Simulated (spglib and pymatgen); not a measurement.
BaCe2O4 in Pnma

Space group Pnma (No. 62); a = 10.6564 Å, b = 3.6438 Å, c = 12.5630 Å, α = β = γ = 90.00°

| atom | site | symmetry | x | y | z |
|---|---|---|---|---|---|
| Ba | 4c | .m. | 0.2499 | 0.2500 | 0.6480 |
| Ce | 4c | .m. | 0.0763 | 0.2500 | 0.3881 |
| Ce | 4c | .m. | 0.0804 | 0.2500 | 0.8880 |
| O | 4c | .m. | 0.2866 | 0.2500 | 0.3262 |
| O | 4c | .m. | 0.3779 | 0.2500 | 0.0165 |
| O | 4c | .m. | 0.0139 | 0.7500 | 0.2835 |
| O | 4c | .m. | 0.0690 | 0.2500 | 0.0763 |

Problem. Decompose the zone-centre vibrations into irreducible representations and say which are IR or Raman active.

Solution. Point group mmm, 28 atoms in the primitive cell, 84 modes. Γ = 14Ag + 7B1g + 14B2g + 7B3g + 7Au + 14B1u + 7B2u + 14B3u. Acoustic: B1u + B2u + B3u. IR active: 13B1u + 6B2u + 13B3u. Raman active: 14Ag + 7B1g + 14B2g + 7B3g. Silent: 7Au. (Labels as in phonopy's character tables, standard setting.)

Problem. State what symmetry allows for the dielectric, piezoelectric and elastic tensors.

Solution. 
```
Quantity                                                                               Result
------------------------  -------------------------------------------------------------------
Point group                                                                               mmm
Centre of inversion                                                                       yes
Chiral (Sohncke) group                                                                     no
Spontaneous polarisation                                                            forbidden
Dielectric tensor                                       3 independent; non-zero ε11, ε22, ε33
Piezoelectric tensor                                                                 all zero
Elastic tensor            9 independent; non-zero C11, C12, C13, C22, C23, C33, C44, C55, C66
```

(Cartesian frame: a along x, b in the xy plane; Voigt indices.)

Structure: Materials Project mp-778873, relaxed with DFT. By spglib and pymatgen, symprec 0.01 Å.
